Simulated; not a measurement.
## Stack of 2H-WSSe under 2H-MoS2, shifted by two thirds of the diagonal in a perpendicular field

Aim: how the stack of 2H-WSSe under 2H-MoS2, shifted by two thirds of the diagonal screens a field along its normal, and what the field does to its bands. A positive field points along +c.

Program: an electronic-structure code. Level of theory: plane-wave DFT, PBE-D3(BJ), built-in PAW. Results are calculated unless marked as measured.

## 1. Set-up

The cell holds 6 atoms: 1 Se, 1 W, 3 S and 1 Mo. Cell: a = 3.215 Å, b = 3.215 Å, c = 50.767 Å, α = 90.0°, β = 90.0°, γ = 120.0°. Regions: layer 1: 2H-WSSe, 3 atoms (1 Se, 1 W and 1 S); layer 2: 2H-MoS2, 3 atoms (2 S and 1 Mo). Vacuum lies along c.

Coordinates:

```cif
data_structure
_symmetry_space_group_name_H-M 'P 1'
_symmetry_Int_Tables_number 1
_cell_length_a 3.2150
_cell_length_b 3.2150
_cell_length_c 50.7674
_cell_angle_alpha 90.000
_cell_angle_beta 90.000
_cell_angle_gamma 120.000
_cell_volume 454.44
loop_
_atom_site_label
_atom_site_type_symbol
_atom_site_fract_x
_atom_site_fract_y
_atom_site_fract_z
_atom_site_occupancy
Se1 Se 0.33333 0.66667 0.40282 1
W2 W 0.00000 0.00000 0.44045 1
S3 S 0.33333 0.66667 0.47382 1
S4 S 0.00000 0.00000 0.53292 1
Mo5 Mo 0.66667 0.33333 0.56505 1
S6 S 0.00000 0.00000 0.59718 1
```

## 2. Relaxation

The starting cell is a guess, so the in-plane lattice and the atoms are relaxed first, with the slab cut off from its images along the normal.

input.yaml

```yaml
crystal:
  lattice:
    - [3.215, 0.0, 0.0]
    - [-1.6075, 2.7842716732, 0.0]
    - [0.0, 0.0, 50.7674105441]
  atoms:
    - { symbol: Se, position: [0.3333333333, 0.6666666667, 0.4028174725] }
    - { symbol: W, position: [0.0, 0.0, 0.4404542145] }
    - { symbol: S, position: [0.3333333333, 0.6666666667, 0.4738239069] }
    - { symbol: S, position: [0.0, 0.0, 0.5329169347] }
    - { symbol: Mo, position: [0.6666666667, 0.3333333333, 0.5650497311] }
    - { symbol: S, position: [0.0, 0.0, 0.5971825275] }
  periodic: [true, true, false]
kpoints:
  mp_grid: { grid: [12, 12, 1] }
hamiltonian:
  xc: pbe
  dispersion: d3bj
scf:
  occupations: { method: fermi_dirac, width: 0.05 }
  convergence: { dr2_threshold: 1.0e-09 }
relax:
  f_tol: 0.004
  max_steps: 90
  cell: {}
output:
  write_potential: true
  write_density: true
  volumetric_format: npy
```

Launch:

```console
> dft run input.yaml --threads 2 --pin off --max-ram 3072MiB --backend cpu --events-out ev --progress --plain --runs-dir out
```

Numbers of over 12 decimals in the logs are rounded to 6 here.

The program printed:

```text
Warning: relax.cell: scf.convergence.dr2_threshold = 1e-9 eV is looser than the 1.52008795599e-10 eV advised for a relaxation that steers and ends on the stress (1e-10 eV for each atom of the cell: 6, times the square of relax.cell.stress_2d_tol = 0.05 N/m over 19.9 Å (the atoms' height at the walk's start and 5 Å past either face), 2.517e-2 GPa, over a crystal's default 0.05). What an SCF threshold leaves in a stress goes as its square root, and in the free energy as the threshold itself, and one threshold admits the most on a small cell: [figures from the program's tests cut] Set scf.convergence.dr2_threshold to 1.52008795599e-10 eV or tighter. [rest of the remark cut]
Engine: dft, aarch64-unknown-linux-gnu
Pseudopotentials: kind: paw
Pseudopotential: Se, paw, valence charge 16, recommended cutoff 420 eV (normal), Se.paw
Pseudopotential: W, paw, valence charge 14, recommended cutoff 420 eV (normal), W.paw
Pseudopotential: S, paw, valence charge 6, recommended cutoff 420 eV (normal), S.paw
Pseudopotential: Mo, paw, valence charge 14, recommended cutoff 420 eV (normal), Mo.paw
Functional definition: PBE
  parameter kappa = 0.804
  parameter beta = 0.066725
  exchange = pbe_x(kappa = kappa, mu = beta*pi^2/3)
  correlation = pbe_c(beta = beta)
Crystal: 6 atoms, lattice volume = 454.441 Å³
Basis set: ecut = 420 eV, 9001 PW (Γ), exchange–correlation on 48×48×720 points (8 copies of the dense FFT grid, shifted against one another)
Bands: 38, of which v1, the nominal top of the filled ones, is band 31 counted from 1 (30 counted from 0)
Symmetry: 6 space group operations
Space group: P3m1 (ITA 156), of the structure as read, at distance tolerance 7.7e-5 Å
k-points: 19 of 144 (time reversal used)
Non-local potential: Se, projectors of the file, l = 0: 2, l = 1: 2, l = 2: 3, l = 3: 1
Non-local potential: W, projectors of the file, l = 0: 3, l = 1: 2, l = 2: 2, l = 3: 1
Non-local potential: S, projectors of the file, l = 0: 2, l = 1: 2, l = 2: 2
Non-local potential: Mo, projectors of the file, l = 0: 3, l = 1: 2, l = 2: 2, l = 3: 1
PAW form: soft (Blöchl's): semilocal exchange-correlation on the pseudo side does not see the compensation charge
PAW one-centre angular grid: Se, 590 points (default); XC on 64 Gauss nodes
PAW one-centre angular grid: W, 590 points (default); XC on 64 Gauss nodes
PAW one-centre angular grid: S, 110 points (default); XC on 64 Gauss nodes
PAW one-centre angular grid: Mo, 590 points (default); XC on 64 Gauss nodes
Initial density: superposition of atomic densities (neutral atoms: chi_scale 0, normalization atom), corrected by the library's trained network
Initial wavefunctions: pseudopotential atomic-orbital guess
Functional: x = pbe(κ = 0.804, μ = 0.219515), c = pbe(β = 0.066725)
SCF iter   1: F=—  HF=-23522.420751 eV  |F-HF|=—  |Δ(HF+E_count)|=         —  Δρ=3.64e-3  dr2=5.68e-1  ethr=1.77e-3  ⟨swp⟩=14.3  Hψ=4817  notcnv=0
preconditioner: auto → Resta (q_TF=auto, 1.958 Å⁻¹)  ε∞=2.9  [insulator: Δε(μ)=0.822 eV  Ē_g=7.622 eV  σ=0.050 eV  W_gap=1.00  n_scr=30 (ndim 8)  ℏωp=10.5 eV  f_vac=0.731  D(μ)=0.00/eV (n_scr^D=0)  ε∞_Penn≈2.9  vacuum switching on, ρ_ref=4.2e-3 e/Å³]
SCF iter   2: F=—  HF=-23522.506962 eV  |F-HF|=—  |Δ(HF+E_count)|=   8.62e-2  Δρ=5.53e-3  dr2=1.65e0  ethr=9.16e-4  ⟨swp⟩=4.0  Hψ=1312  notcnv=0  defer=27  recentre
SCF iter   3: F=—  HF=-23522.389805 eV  |F-HF|=—  |Δ(HF+E_count)|=   1.17e-1  Δρ=1.65e-3  dr2=1.46e-2  ethr=9.16e-4  ⟨swp⟩=3.8  Hψ=1559  notcnv=0  defer=21
SCF iter   4: F=—  HF=-23522.396781 eV  |F-HF|=—  |Δ(HF+E_count)|=   6.98e-3  Δρ=8.86e-4  dr2=1.84e-2  ethr=2.36e-5  ⟨swp⟩=3.7  Hψ=1704  notcnv=0  defer=20
SCF iter   5: F=—  HF=-23522.395728 eV  |F-HF|=—  |Δ(HF+E_count)|=   1.05e-3  Δρ=2.39e-4  dr2=9.24e-4  ethr=2.36e-5  ⟨swp⟩=2.4  Hψ=855  notcnv=0  defer=20
SCF iter   6: F=—  HF=-23522.395666 eV  |F-HF|=—  |Δ(HF+E_count)|=   6.20e-5  Δρ=1.20e-4  dr2=2.35e-4  ethr=1.49e-6  ⟨swp⟩=3.1  Hψ=1414  notcnv=0  defer=20
SCF iter   7: F=—  HF=-23522.395652 eV  |F-HF|=—  |Δ(HF+E_count)|=   1.40e-5  Δρ=7.81e-5  dr2=9.21e-5  ethr=3.80e-7  ⟨swp⟩=2.9  Hψ=1434  notcnv=0  defer=20
SCF iter   8: F=—  HF=-23522.395661 eV  |F-HF|=—  |Δ(HF+E_count)|=   8.94e-6  Δρ=3.38e-5  dr2=1.70e-5  ethr=1.48e-7  ⟨swp⟩=2.3  Hψ=986  notcnv=0  defer=20
SCF iter   9: F=—  HF=-23522.395659 eV  |F-HF|=—  |Δ(HF+E_count)|=   1.93e-6  Δρ=1.88e-5  dr2=4.54e-6  ethr=2.74e-8  ⟨swp⟩=3.2  Hψ=1172  notcnv=0  defer=20
SCF iter  10: F=—  HF=-23522.395533 eV  |F-HF|=—  |Δ(HF+E_count)|=   1.26e-4  Δρ=4.89e-6  dr2=1.76e-7  ethr=7.33e-9  ⟨swp⟩=3.0  Hψ=1284  notcnv=0  defer=20
SCF iter  11: F=—  HF=-23522.395533 eV  |F-HF|=—  |Δ(HF+E_count)|=   9.10e-8  Δρ=1.62e-6  dr2=2.23e-8  ethr=2.84e-10  ⟨swp⟩=3.4  Hψ=1628  notcnv=0  defer=20
SCF iter  12: F=—  HF=-23522.395533 eV  |F-HF|=—  |Δ(HF+E_count)|=   3.08e-8  Δρ=7.24e-7  dr2=5.68e-9  ethr=3.60e-11  ⟨swp⟩=2.9  Hψ=1231  notcnv=0  defer=20
SCF iter  13: F=—  HF=-23522.395533 eV  |F-HF|=—  |Δ(HF+E_count)|=   7.39e-9  Δρ=2.92e-7  dr2=2.78e-9  ethr=9.17e-12  ⟨swp⟩=3.6  Hψ=1497  notcnv=0  defer=20
SCF iter  14: F=-23522.395533 eV  HF=-23522.395533 eV  |F-HF|=9.60e-10  |Δ(HF+E_count)|=   1.54e-9  Δρ=6.46e-8  dr2=8.31e-11  ethr=1.61e-12  ⟨swp⟩=10.7  Hψ=5893  notcnv=0
SCF 1 converged in 14 iterations: F = -23522.395533 eV  dr2 = 8.31e-11
  greatest PAW one-centre occupation: 1.000 electrons in one spin orbital (limit 2), on the Se atom at site 0 (counted from 0), in its partial waves of l = 2
relax step   1: F+E_penalty+E_count = -23522.39553305 eV  Δ(F+E_penalty+E_count) = +0.000e0 eV  max|allowed force component| = 2.586e0 eV/Å  Δτ_max = 0.0000 Å  P = -10.488 N/m  Ω = 454.441 Å³  fix = [c, alpha, beta]  reactions: c -0.000 N/m  (14 SCF iters, accepted)
Crystal: 6 atoms, lattice volume = 449.865 Å³
Basis set: ecut = 420 eV, 8893 PW (Γ), exchange–correlation on 48×48×720 points (8 copies of the dense FFT grid, shifted against one another)
Initial density: handed on by an earlier stage of this run
Initial wavefunctions: those handed on with the density
iter 1 solved again at ethr=4.45e-4 eV; its pass at ethr=3.10e-3 eV (dr2=2.76e-1 eV) is discarded
SCF iter   1: F=—  HF=-23523.013341 eV  |F-HF|=—  |Δ(HF+E_count)|=         —  Δρ=5.80e-3  dr2=2.80e-1  ethr=4.45e-4  ⟨swp⟩=2.8  Hψ=5502  notcnv=0
preconditioner: auto → Resta (q_TF=auto, 1.961 Å⁻¹)  ε∞=2.7  [insulator: Δε(μ)=1.193 eV  Ē_g=8.070 eV  σ=0.050 eV  W_gap=1.00  n_scr=30 (ndim 8)  ℏωp=10.5 eV  f_vac=0.737  D(μ)=0.00/eV (n_scr^D=0)  ε∞_Penn≈2.7  vacuum switching on, ρ_ref=4.7e-3 e/Å³]
[...]
SCF iter   6: F=—  HF=-23523.008661 eV  |F-HF|=—  |Δ(HF+E_count)|=   2.08e-4  Δρ=4.31e-4  dr2=5.16e-3  ethr=2.90e-6  ⟨swp⟩=3.0  Hψ=1419  notcnv=0  defer=18  recentre
SCF iter   7: F=—  HF=-23523.008254 eV  |F-HF|=—  |Δ(HF+E_count)|=   4.06e-4  Δρ=2.30e-4  dr2=4.98e-4  ethr=2.90e-6  ⟨swp⟩=2.9  Hψ=1185  notcnv=0  defer=18
SCF iter   8: F=—  HF=-23523.008139 eV  |F-HF|=—  |Δ(HF+E_count)|=   1.15e-4  Δρ=6.06e-5  dr2=2.92e-5  ethr=8.03e-7  ⟨swp⟩=3.4  Hψ=1395  notcnv=0  defer=18
SCF iter   9: F=—  HF=-23523.008205 eV  |F-HF|=—  |Δ(HF+E_count)|=   6.54e-5  Δρ=6.01e-5  dr2=1.71e-5  ethr=4.71e-8  ⟨swp⟩=3.3  Hψ=1492  notcnv=0  defer=18
SCF iter  10: F=—  HF=-23523.008198 eV  |F-HF|=—  |Δ(HF+E_count)|=   7.33e-6  Δρ=1.66e-5  dr2=1.45e-6  ethr=2.76e-8  ⟨swp⟩=2.7  Hψ=1203  notcnv=0  defer=18
SCF iter  11: F=—  HF=-23523.008070 eV  |F-HF|=—  |Δ(HF+E_count)|=   1.28e-4  Δρ=4.13e-6  dr2=1.15e-7  ethr=2.35e-9  ⟨swp⟩=3.6  Hψ=1571  notcnv=0  defer=18
SCF iter  12: F=—  HF=-23523.008070 eV  |F-HF|=—  |Δ(HF+E_count)|=   4.97e-8  Δρ=1.05e-6  dr2=2.58e-8  ethr=1.85e-10  ⟨swp⟩=3.3  Hψ=1494  notcnv=0  defer=18
SCF iter  13: F=—  HF=-23523.008070 eV  |F-HF|=—  |Δ(HF+E_count)|=   7.39e-9  Δρ=5.23e-7  dr2=8.47e-9  ethr=4.16e-11  ⟨swp⟩=2.8  Hψ=1189  notcnv=0  defer=18
SCF iter  14: F=-23523.008070 eV  HF=-23523.008070 eV  |F-HF|=3.09e-10  |Δ(HF+E_count)|=  5.24e-10  Δρ=1.66e-7  dr2=5.11e-10  ethr=1.61e-12  ⟨swp⟩=11.6  Hψ=6464  notcnv=0
SCF 3 converged in 14 iterations: F = -23523.008070 eV  dr2 = 5.11e-10
relax step   3: F+E_penalty+E_count = -23523.00806962 eV  Δ(F+E_penalty+E_count) = -4.254e-2 eV  max|allowed force component| = 1.158e-1 eV/Å  Δτ_max = 0.1942 Å  P = +0.245 N/m  Ω = 445.248 Å³  energy of the carried Pulay correction = +2.914e-4 eV  fix = [c, alpha, beta]  reactions: c +0.000 N/m  (14 SCF iters, accepted)
[...]
relax step   4: F+E_penalty+E_count = -23523.00920641 eV  Δ(F+E_penalty+E_count) = -1.137e-3 eV  max|allowed force component| = 1.198e-2 eV/Å  Δτ_max = 0.0109 Å  P = -0.058 N/m  Ω = 446.898 Å³  energy of the carried Pulay correction = +2.387e-4 eV  fix = [c, alpha, beta]  reactions: c -0.000 N/m  (11 SCF iters, accepted)
[...]
relax step   5: F+E_penalty+E_count = -23523.00923784 eV  Δ(F+E_penalty+E_count) = -3.143e-5 eV  max|allowed force component| = 1.330e-3 eV/Å  Δτ_max = 0.0028 Å  P = -0.006 N/m  Ω = 446.716 Å³  energy of the carried Pulay correction = +2.445e-4 eV  fix = [c, alpha, beta]  reactions: c -0.000 N/m  (9 SCF iters, accepted)
Initial wavefunctions: pseudopotential atomic-orbital guess (no wavefunctions were taken with the density)
iter 1 solved again at ethr=9.03e-8 eV; its pass at ethr=3.10e-3 eV (dr2=5.60e-5 eV) is discarded
SCF iter   1: F=—  HF=-23523.009047 eV  |F-HF|=—  |Δ(HF+E_count)|=         —  Δρ=1.32e-5  dr2=1.15e-7  ethr=9.03e-8  ⟨swp⟩=6.8  Hψ=8976  notcnv=0
SCF iter   2: F=—  HF=-23523.008957 eV  |F-HF|=—  |Δ(HF+E_count)|=   8.99e-5  Δρ=6.65e-6  dr2=3.15e-8  ethr=1.86e-10  ⟨swp⟩=4.6  Hψ=2175  notcnv=0
SCF iter   3: F=—  HF=-23523.008957 eV  |F-HF|=—  |Δ(HF+E_count)|=   2.36e-8  Δρ=1.95e-6  dr2=4.14e-8  ethr=5.08e-11  ⟨swp⟩=3.0  Hψ=1538  notcnv=0
SCF iter   4: F=—  HF=-23523.008957 eV  |F-HF|=—  |Δ(HF+E_count)|=   3.89e-9  Δρ=6.47e-7  dr2=1.68e-9  ethr=5.08e-11  ⟨swp⟩=3.1  Hψ=1190  notcnv=0
SCF iter   5: F=-23523.008957 eV  HF=-23523.008957 eV  |F-HF|=4.11e-10  |Δ(HF+E_count)|=  3.17e-10  Δρ=2.44e-7  dr2=5.21e-10  ethr=1.61e-12  ⟨swp⟩=16.8  Hψ=6581  notcnv=0
SCF 6 converged in 5 iterations: F = -23523.008957 eV  dr2 = 5.21e-10
relax step   6: F+E_penalty+E_count = -23523.00895746 eV  Δ(F+E_penalty+E_count) = +2.804e-4 eV  max|allowed force component| = 1.337e-3 eV/Å  Δτ_max = 0.0000 Å  P = -0.003 N/m  Ω = 446.716 Å³  fix = [c, alpha, beta]  reactions: c -0.000 N/m  stress off target by 3.08e-3 N/m on what of the cell is left free  SCF on the basis re-selected at this cell (its energy is not comparable with the rows above)  (5 SCF iters)
basis re-selected at this cell: Δ(F+E_penalty+E_count) = +2.804e-4 eV, ΔP = +0.003 N/m vs the last step (what re-selecting the basis moved, of the pressure what is left beyond the Pulay correction that the steps carried, after the strain that the cell walked since its last selection, with what the two solves' SCF thresholds leave and, on support functions, any second-order correction that the steps lacked; it is no m [...]
WARN: The output density's exchange-correlation potential varies sharply where the density is thin. Do not read a vacuum level from v_tot or v_xc, or from such a field of the output density. On a cell that repeats whose density bears no net charge and no dipole along the vacuum's axis use v_es (v_loc + v_h of the components); under efield.dipole_correction with no amplitude use v_es + v_field, which holds any externa [...]
SCF converged after 5 iterations
Free energy (F): -23523.008957 eV
Harris-Foulkes:  -23523.008957 eV  (|F-HF|=4.11e-10)
Internal energy: -23523.008956 eV  (E = F + TS)
E sigma→0 (E₀):  -23523.008957 eV
Entropy (-TS):   -0.000002 eV (-0.000 meV/atom)
Fermi energy:    -4.411146 eV
--- Per-component energies (eV) ---
  E_band       = -1709.174197
  E_kinetic    = 1334.817353
  E_local      = -351638.735609  (includes V_loc(G=0)·N_el)
  E_nonlocal   = -367.192598
  E_hartree    = 174929.021414
  E_xc         = -848.209005
  E_vxc        = -831.380358  (∫ρ·V_xc dr)
  E_paw        = -15475.805581  (= ΣΔE_a)
  E_vpaw       = -64.719562  (= ΣTr[D̂ρ^β])
  E_aug_tail   = -0.000615  (compensation charges beyond the density's cutoff)
  E_ewald      = 168545.381442
  E_disp       = -2.285757  (pairwise vdW)
  E_smearing   = -0.000002  (= −TS)
  E_closure    = -0.000000  (closes the sum)
  Σ components = -23523.008957   (vs F -23523.008957, Δ=0.00e0)
--- Forces (eV/Å), atoms counted from 1 ---
  atom   1  Se     0.00000000    -0.00000000     0.00092486
  atom   2  W      0.00000000     0.00000000     0.00010334
  atom   3  S     -0.00000000    -0.00000000    -0.00037770
  atom   4  S     -0.00000000    -0.00000000    -0.00044368
  atom   5  Mo     0.00000000    -0.00000000    -0.00133684
  atom   6  S      0.00000000    -0.00000000     0.00113040
  max |Σ_I F_I| component: 3.81e-7 eV/Å
--- 2D stress c σ (N/m, compression-positive) ---
       -0.003083      -0.000000      -0.000000
       -0.000000      -0.003083      -0.000000
       -0.000000      -0.000000      -0.000000
  P = ½ c Tr σ = -0.0031 N/m
--- Band table (eV; the first three rows and the last of 19) ---
  k-point 0: bands = [... 27 lower, -6.5490, -6.5490, -5.8057, -4.8828, -2.7892, -2.7892, -2.5240, -2.5240, ... 3 higher]
  k-point 1: bands = [... 27 lower, -6.7074, -6.5959, -5.8119, -5.0597, -2.8945, -2.7465, -2.6588, -2.5999, ... 3 higher]
  k-point 2: bands = [... 27 lower, -6.9115, -6.5584, -5.9479, -5.5810, -3.3024, -3.0771, -2.9189, -2.8790, ... 3 higher]
  k-point 18: bands = [... 27 lower, -7.9147, -7.6136, -5.5366, -5.4285, -3.8930, -3.4668, -2.4783, -2.4745, ... 3 higher]
  the weakly bound empty levels are not read free of the cell's end (no_gap_told)
--- Relaxed structure (5 steps of the walk, 5 accepted, 1 SCFs on fresh bases) ---
  F+E_penalty+E_count = -23523.00895746 eV   max|allowed force component| = 1.337e-3 eV/Å   (the final SCF, on the basis selected at the relaxed cell)
  cell:  # Å, volume = 446.7158 Å³
    - [3.187556, 0, 0]
    - [-1.593778, 2.760505, 0]
    - [0, 0, 50.7674105441]
  atoms:
    - { symbol: Se, position: [0.333333, 0.666667, 0.409572] }
    - { symbol: W, position: [-8.59247126406116e-18, -2.7755575615628914e-17, 0.443657] }
    - { symbol: S, position: [0.333333, 0.666667, 0.474226] }
    - { symbol: S, position: [-1.4580965000020486e-17, -2.7755575615628914e-17, 0.530996] }
    - { symbol: Mo, position: [0.666667, 0.333333, 0.561570] }
    - { symbol: S, position: [-1.813097234644711e-17, -2.775557561562892e-17, 0.592224] }
```

It took 3.8 min on 2 threads of Arm Neoverse N1, shared host; peak memory 0.8 GiB.

The steps of the relaxation:

| step | energy less that of the first step (eV) | largest force component (eV/Å) | volume (Å³) |
| --- | --- | --- | --- |
| 1 | 0.0000 | 2.5861 | 454.44 |
| 2 | -0.5700 | 0.9980 | 449.87 |
| 3 | -0.6125 | 0.1158 | 445.25 |
| 4 | -0.6137 | 0.0120 | 446.90 |
| 5 | -0.6137 | 0.0013 | 446.72 |
| 6* | -0.6134 | 0.0013 | 446.72 |

Relaxation steps marked * repeat the geometry before them on a plane-wave basis chosen anew for their cell, so energy and pressure can jump there.

Forces are held to the 6 operations that the run works with; a distortion that breaks them can't arise in this run.

| cell as run | before | after | change |
| --- | --- | --- | --- |
| a (Å) | 3.215 | 3.188 | -0.9 % |
| b (Å) | 3.215 | 3.188 | -0.9 % |

The atoms that moved most (Å, along periodic axes as changes of fractional coordinates times the final cell, across vacuum about the mean position):

| atom | dx | dy | dz | length |
| --- | --- | --- | --- | --- |
| Se1 | 0.000 | 0.000 | 0.343 | 0.343 |
| S6 | 0.000 | 0.000 | -0.252 | 0.252 |
| Mo5 | 0.000 | 0.000 | -0.177 | 0.177 |
| W2 | 0.000 | 0.000 | 0.163 | 0.163 |
| S4 | 0.000 | 0.000 | -0.098 | 0.098 |
| S3 | 0.000 | 0.000 | 0.020 | 0.020 |

Final coordinates:

```xyz
6
Lattice="3.1876 0.0000 0.0000 -1.5938 2.7605 0.0000 0.0000 0.0000 50.7674" Properties=species:S:1:pos:R:3
Se    0.0000    1.8403   20.7929
W     0.0000    0.0000   22.5233
S     0.0000    1.8403   24.0752
S     0.0000    0.0000   26.9573
Mo    1.5938    0.9202   28.5095
S     0.0000    0.0000   30.0657
```

The lattice constant a goes from 3.215 to 3.188 Å.

(Continued in part 2 of 2.)

[Logs are printed without paths, hosts, clocks, repeated set-up lines and the standing remarks that a program may print on its own settings, such as how far it seeks lower states.]

[Hosts, paths, dates, database ids (printed as entryN), source tags and the programs' standing remarks are cut or masked in the printed files.]

[Maps of the electrostatic potential energy from the program leave out the sawtooth potential of an applied field or a dipole correction, so their vacuum need not be flat; planar profiles and work functions include it.]
